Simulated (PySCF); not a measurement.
Gas-phase reaction: TiCl4.H2O + TiO2 + 3 O ⇌ 2 HO2 + 2 TiOCl2

Method: PySCF energies plus ideal-gas RRHO corrections (1 bar). † marks an energy on the PBE0/def2-TZVP geometry and frequencies; other levels use their own. 6-31G* has spherical d functions here. Open shells (unrestricted): O (multiplicity 3), HO2 (multiplicity 2); the rest are closed-shell singlets. Spin-orbit splitting is ignored; it lowers the true energy and changes the entropy of O. Adducts (TiCl4.H2O) have no counterpoise correction, and HF, PBE, BLYP, B3LYP and PBE0 lack dispersion. TiCl4.H2O: computed as isolated molecules; such fragments, hydroxides, amides, oligomers or adducts are transient or little studied in the gas.

LDA/def2-TZVP† gives ΔH°(298 K) = -861 kJ.

Question: What do M06-2X/def2-TZVP†, HF/6-31G*, BLYP/def2-TZVP† give?

Answer: M06-2X/def2-TZVP†: -588 kJ; HF/6-31G*: -130 kJ; BLYP/def2-TZVP†: -677 kJ. For scale, ΔH°(298 K) is -861 kJ at this level, -608 kJ at ωB97M-V/def2-TZVP†, and runs from -1437 to -130 kJ over the 18 levels computed.
